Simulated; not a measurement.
Worked example: self-consistent single point of GeO2 (P3_121, 9 atoms in the cell) in the unnamed code.

Method: HSE06, PAW files made with PBE (plane waves; the unnamed code).

```xyz
9
Lattice="4.9545 0.0000 0.0000 -2.4773 4.2908 0.0000 0.0000 0.0000 5.6379" Properties=species:S:1:pos:R:3 pbc="T T T"
Ge     1.3641     2.3627     0.0000
Ge     2.2263     0.0000     1.8793
Ge    -1.1132     1.9280     3.7586
O      0.5294     1.6974     4.2623
O      0.7426     3.9005     0.5037
O     -1.2720     2.9836     2.3830
O      1.2053     1.3072     1.3757
O      3.0067     2.5933     5.1343
O      3.2198     0.3902     3.2550
```

Reference input (self-consistent single point, DFT, HSE06, plane waves, PAW files made with PBE): basis.ecutwfc = 420 eV; kpoints.mp_grid.grid = 4 4 3; hamiltonian.xc = hse06; hamiltonian.pseudopotentials = {kind: paw} (the program's default PAW files); scf.occupations.method = fermi_dirac; scf.occupations.width = 0.01 eV. This run's input differs from it in these lines:

Input for the unnamed code:
```diff
@@ -17,3 +17,3 @@
 basis:
-  ecutwfc: 420.0 eV
+  ecutwfc: 380.0 eV
 kpoints:
```

Output (repeated stretches shortened):

```
   [... inner SCF lines left out ...]
SCF 1 stopped early in 6 iterations: F = -16288.736744 eV  dr2 = 3.73e-5
Functional: x = pbe(κ = 0.804, μ = 0.2195149727645171) + 0.25 (exact − pbe) at short range (hse, ω = 0.20786987370883472 Å⁻¹), c = pbe(β = 0.06672455060314922); HSE06 as pw.x's `hse` composes it (authors' and Libxc's form: `xc: wpbeh`)
Exchange kernel: α = 0.2500, screened, ω = 0.2079 Å⁻¹, Wigner–Seitz truncation, v(0) = 1042.6422 eV·Å³, q-mesh 4×4×3, nearest image of the exchange supercell L = 16.91 Å, pair-density grid 24×24×27, without the augmentation charges, whose exchange [...]
SCF 2 stopped early in 5 iterations: F = -16290.677679 eV  dr2 = 6.43e-6
hybrid outer 1: dexx = +3.650e-2 eV, tail = 3.22e-4 eV
Exchange kernel: α = 0.2500, screened, ω = 0.2079 Å⁻¹, Wigner–Seitz truncation, v(0) = 1042.6422 eV·Å³, q-mesh 4×4×3, nearest image of the exchange supercell L = 16.91 Å, pair-density grid 24×24×27, without the augmentation charges, whose exchange [...]
SCF 3 converged in 5 iterations: F = -16290.678210 eV  dr2 = 2.27e-10
hybrid outer 2: dexx = +1.602e-6 eV, tail = 6.47e-8 eV, Δε = 4.56e-3 eV (about 1.21e-4 eV left of the loop's levels), ΔF = 5.51e-3 eV/Å (tail 7.06e-4)
hybrid SCF converged: 2 outer / 10 inner (+6 warm-up), last move |dexx| = 1.60e-6 eV, tail = 6.47e-8 eV
Stability not checked (fock_operator)
Free energy (F): -16290.678211 eV
Frozen-core exchange: fock
Internal energy: -16290.678211 eV  (E = F + TS)
E sigma→0 (E₀):  -16290.678211 eV
Fermi energy:    5.372396 eV
--- Forces (eV/Å), atoms counted from 1 ---
  atom   1  Ge    -0.01399002    -0.02423142    -0.00000000
  atom   2  Ge     0.02798004    -0.00000000     0.00000000
  atom   3  Ge    -0.01399002     0.02423143     0.00000000
  atom   4  O      0.04882084    -0.03496520    -0.01757348
   [... lines left out ...]
  atom   9  O      0.00587032    -0.05976269     0.01757348
--- Stress (GPa, compression-positive) ---
        2.845612      -0.000000       0.000000
       -0.000000       2.845612      -0.000000
        0.000000      -0.000000       2.821500
  P = ⅓ Tr σ = 2.8376 GPa (28.376 kbar)
  The stress holds the Pulay correction. Without it, at fixed plane waves, as pw.x and ABINIT print it: P = 1.1766 GPa
```

The run converged, with 16 iterations in all over 3 SCF loops. Against the reference run the free energy goes up by 11.1 meV/atom, the pressure goes from 2.62 to 2.84 GPa, the largest force goes from 0.043 to 0.063 eV/Å and the gap on the mesh moves little (5.602 to 5.599 eV).

The starting cell comes from a database of computed structures (which also holds hypothetical and non-ambient phases and stackings), without a prior relaxation at this level. Its lattice was rescaled by a random factor within 2.5 % of one. The unnamed code's pressure includes its estimate of the finite-basis (Pulay) stress. Without the estimate this run gives 1.18 GPa. The cutoff lies below the one recommended for these files.

Cost on one core of a shared machine: roughly 30 s.
